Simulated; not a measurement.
## A self-consistent single point of HfC (Fm-3m, 2 atoms in the cell) with the unnamed code

Method: PBE, PAW files (plane waves; the unnamed code).

Input:

Input for the unnamed code:
```yaml
# HfC
crystal:
  lattice:
    - [0.000000, 2.306018, 2.306018]
    - [2.306018, 0.000000, 2.306018]
    - [2.306018, 2.306018, 0.000000]
  atoms:
    - { symbol: Hf, position_ang: [0.000000, 0.000000, 0.000000] }
    - { symbol: C, position_ang: [2.306018, 2.306018, 2.306018] }
basis:
  ecutwfc: 420.0
kpoints:
  mp_grid:
    grid: [10, 10, 10]
hamiltonian:
  xc: pbe
  pseudopotentials:
    paw: { folder: ./paw }
    kind: paw
scf:
  occupations:
    method: fermi_dirac
    width: 0.05
output:
  forces: true
  eigenvalues: true
  stress: true
```

Output, abridged:

```
Pseudopotentials: kind: paw
Pseudopotential: Hf, paw, valence charge 26
Pseudopotential: C, paw, valence charge 4
Crystal: 2 atoms, lattice volume = 24.526 Å³
Basis set: ecut = 420 eV, 531 PW (Γ), exchange–correlation on 48×48×48 points (8 copies of the dense FFT grid, shifted against one another)
Bands: 19, of which v1, the nominal top of the filled ones, is band 15 counted from 1 (14 counted from 0)
Symmetry: 48 space group operations
Space group: Fm-3m (ITA 225), of the structure as read, at distance tolerance 2.9e-5 Å
k-points: 47 of 1000
Initial density: superposition of atomic densities (chi_scale 0.1, normalization cell, long waves kept (reshape's long-wave potential 0.00 eV rms))
Initial wavefunctions: pseudopotential atomic-orbital guess
Eigensolver: davidson
Functional: x = pbe(κ = 0.804, μ = 0.2195149727645171), c = pbe(β = 0.06672455060314922)
SCF iter   1: F=—  HF=-15975.676148 eV  |F-HF|=—  |Δ(HF+E_count)|=         —  Δρ=9.57e-2  dr2=3.07e0  ethr=3.10e-3  ⟨swp⟩=5.3  Hψ=3993  notcnv=0
all-band conjugate gradients solve this SCF's bands
preconditioner: auto → none
SCF iter   2: F=—  HF=-15975.031872 eV  |F-HF|=—  |Δ(HF+E_count)|=   6.44e-1  Δρ=3.30e-2  dr2=3.16e-1  ethr=3.10e-3  ⟨swp⟩=2.1  Hψ=1570  notcnv=0  defer=3
SCF iter   3: F=—  HF=-15974.973987 eV  |F-HF|=—  |Δ(HF+E_count)|=   5.79e-2  Δρ=6.15e-3  dr2=6.05e-3  ethr=1.05e-3  ⟨swp⟩=2.3  Hψ=1613  notcnv=0
SCF iter   4: F=—  HF=-15974.972895 eV  |F-HF|=—  |Δ(HF+E_count)|=   1.09e-3  Δρ=3.82e-3  dr2=1.64e-3  ethr=2.02e-5  ⟨swp⟩=2.3  Hψ=1892  notcnv=0
SCF iter   5: F=—  HF=-15974.972350 eV  |F-HF|=—  |Δ(HF+E_count)|=   5.45e-4  Δρ=6.06e-4  dr2=3.81e-5  ethr=5.48e-6  ⟨swp⟩=2.1  Hψ=1572  notcnv=0
SCF iter   6: F=—  HF=-15974.972379 eV  |F-HF|=—  |Δ(HF+E_count)|=   2.89e-5  Δρ=8.52e-5  dr2=7.47e-7  ethr=1.27e-7  ⟨swp⟩=2.7  Hψ=1542  notcnv=0
SCF iter   7: F=-15974.972380 eV  HF=-15974.972380 eV  |F-HF|=1.02e-8  |Δ(HF+E_count)|=   4.73e-7  Δρ=6.25e-6  dr2=6.18e-9  ethr=3.33e-10  ⟨swp⟩=8.2  Hψ=5600  notcnv=0
SCF 1 converged in 7 iterations: F = -15974.972380 eV  dr2 = 6.18e-9
SCF converged after 7 iterations
Free energy (F): -15974.972380 eV
Harris-Foulkes:  -15974.972380 eV  (|F-HF|=1.02e-8)
Internal energy: -15974.969740 eV  (E = F + TS)
E sigma→0 (E₀):  -15974.971060 eV
Entropy (-TS):   -0.002639 eV (-1.320 meV/atom)
Fermi energy:    19.116864 eV
--- Per-component energies (eV) ---
  E_band       = 81.901450
  E_kinetic    = 495.126812
  E_local      = -6155.420702  (includes V_loc(G=0)·N_el)
  E_nonlocal   = 84.602760
  E_hartree    = 3021.068306
  E_xc         = -314.893857
  E_vxc        = -314.689108  (∫ρ·V_xc dr)
  E_paw        = -7798.686642  (= ΣΔE_a)
  E_vpaw       = -69.860116  (= ΣTr[D̂ρ^β])
  E_aug_tail   = 0.000093  (compensation charges beyond the density's cutoff)
  E_ewald      = -5306.766510
  E_smearing   = -0.002639  (= −TS)
  E_closure    = -0.000000  (closes the sum)
  Σ components = -15974.972380   (vs F -15974.972380, Δ=0.00e0)
--- Forces (eV/Å), atoms counted from 1 ---
  atom   1  Hf    -0.00000000    -0.00000000    -0.00000000
  atom   2  C      0.00000000    -0.00000000    -0.00000000
  max |Σ_I F_I| component: 1.91e-30 eV/Å
--- Stress (GPa, compression-positive) ---
        6.297838      -0.000000       0.000000
        0.000000       6.297838      -0.000000
        0.000000       0.000000       6.297838
  P = ⅓ Tr σ = 6.2978 GPa (62.978 kbar)
  The stress holds the Pulay correction. Without it, at fixed plane waves, as pw.x and ABINIT print it: P = 6.1075 GPa
--- Band table (eV; the first three rows and the last of 47) ---
  k-point 0: bands = ["-41.9796", "-10.3997", "-10.3997", "-10.3997", "6.6181", "8.0887", "8.0951", "8.0951", "8.0951", "8.1846", "8.1846", "8.1846", "20.1419", "20.1419", "20.1419", "20.4470", "20.4470", "20.4470", "22.5162"]
  k-point 1: bands = ["-41.9753", "-10.4754", "-10.4068", "-10.4068", "6.8700", "8.0925", "8.1010", "8.1014", "8.1014", "8.1787", "8.1787", "8.1848", "18.7210", "19.1038", "19.1038", "20.8750", "20.8750", "21.2755", "23.6548"]
  k-point 2: bands = ["-41.9639", "-10.6684", "-10.4253", "-10.4253", "7.5298", "8.1034", "8.1182", "8.1182", "8.1614", "8.1643", "8.1643", "8.1855", "16.9196", "17.8174", "17.8174", "21.6397", "21.6397", "21.8398", "25.6918"]
  k-point 46: bands = ["-41.9189", "-10.9148", "-10.7926", "-10.6661", "8.0673", "8.1222", "8.1278", "8.1281", "8.1523", "8.1569", "8.1569", "9.3152", "16.2730", "16.3182", "16.4001", "21.7838", "23.8234", "25.9936", "26.2301"]
```

The run converged in 7 iterations.

The starting cell comes from a database of computed structures (which also holds hypothetical and non-ambient phases and stackings), without a prior relaxation at this level. Its lattice was rescaled by a random factor within 2.5 % of one. Spin-orbit coupling is off. With a pressure of about 6 GPa the cell is away from its equilibrium volume at this level. The unnamed code's pressure includes its estimate of the finite-basis (Pulay) stress.
